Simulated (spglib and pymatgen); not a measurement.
**Ca₃Si₃H₂O₁₀ in P-1**

```cif
data_H4Ca6O20Si6
_chemical_formula_sum 'Ca6 Si6 H4 O20'
_space_group_name_H-M_alt 'P-1'
_space_group_IT_number 2
_space_group_name_Hall '-P 1'
_cell_length_a 6.89751
_cell_length_b 7.05280
_cell_length_c 9.56524
_cell_angle_alpha 95.827
_cell_angle_beta 108.493
_cell_angle_gamma 95.544
loop_
_atom_site_label
_atom_site_type_symbol
_atom_site_symmetry_multiplicity
_atom_site_Wyckoff_symbol
_atom_site_fract_x
_atom_site_fract_y
_atom_site_fract_z
_atom_site_occupancy
Ca1 Ca 2 i 0.17740 0.28050 0.34400 1
Ca2 Ca 2 i 0.24620 0.09530 0.68090 1
Ca3 Ca 2 i 0.26870 0.84430 0.00910 1
Si1 Si 2 i 0.27660 0.30080 0.05020 1
Si2 Si 2 i 0.67230 0.37340 0.33990 1
Si3 Si 2 i 0.26660 0.80340 0.37400 1
H1 H 2 i 0.09540 0.46820 0.88150 1
H2 H 2 i 0.02630 0.39870 0.65490 1
O1 O 2 i 0.08520 0.19440 0.08840 1
O2 O 2 i 0.77850 0.50140 0.02830 1
O3 O 2 i 0.36430 0.15460 0.94940 1
O4 O 2 i 0.44640 0.38660 0.21630 1
O5 O 2 i 0.80460 0.23050 0.27530 1
O6 O 2 i 0.20690 0.40870 0.59430 1
O7 O 2 i 0.59180 0.27690 0.47020 1
O8 O 2 i 0.08500 0.60910 0.29270 1
O9 O 2 i 0.60050 0.14560 0.73090 1
O10 O 2 i 0.85170 0.02270 0.58120 1
```

How many optical modes are there at Γ, of which symmetry, and which show in IR and Raman spectra?

Point group -1, 36 atoms in the primitive cell, 108 modes. Γ = 54Ag + 54Au. Acoustic: 3Au. IR active: 51Au. Raman active: 54Ag. Silent: none. (Labels as in phonopy's character tables, standard setting.)

Structure: Materials Project mp-1202207, relaxed with DFT. By spglib and pymatgen, symprec 0.01 Å.
